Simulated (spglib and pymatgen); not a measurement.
Ag3Sb: one structure

Ag₃Sb: orthorhombic, a = 4.8657 Å, b = 6.0264 Å, c = 5.3160 Å, α = 90.00°, β = 90.00°, γ = 90.00°.

**Question.** Give the spacings of the planes (323) and (-1 2 -1) and the angle between them.

**Answer.** d(323) = 1.112 Å, d(-1 2 -1) = 2.308 Å, angle between normals 108.4°; both lie in the zone [-1 0 1].

**Question.** Compute d for (0 1 -1) and (1 0 -1) and their interplanar angle.

**Answer.** d(0 1 -1) = 3.987 Å, d(1 0 -1) = 3.589 Å, angle between normals 59.6°; both lie in the zone [-1 -1 -1].

**Question.** Compute d for (2 -1 -1) and (313) and their interplanar angle.

**Answer.** d(2 -1 -1) = 2.077 Å, d(313) = 1.174 Å, angle between normals 73.0°; both lie in the zone [-2 -9 5].

The structure is the DFT-relaxed one (GGA, GGA+U or r2SCAN) of Materials Project entry mp-16240. Analysis: spglib and pymatgen, 0.01 Å.
